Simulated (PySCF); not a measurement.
All values below come from PySCF 2.14.0 with B3LYP-D3(BJ)/def2-TZVP // TPSS-D3(BJ)/def2-SVP. All species are isolated molecules in the gas phase. One relaxed conformer stands for a flexible species; it need not be the lowest. B3LYP has the VWN-RPA correlation part, as in Gaussian. 

Reference species: [Zn(NH2)(OH)] (neutral, multiplicity 1).

```yaml
coordination_number: 2
charge on the central atom (Mulliken): 0.52 e
```

Changed species: [Zn(NH2)(F)] (Y = F; the reference has Y = OH).

Q: Give the shifts of the coordination number and charge on the central atom (Mulliken).

A: the coordination number stays essentially unchanged; the charge on the central atom (Mulliken) increases by 0.13 e, to 0.65 e.
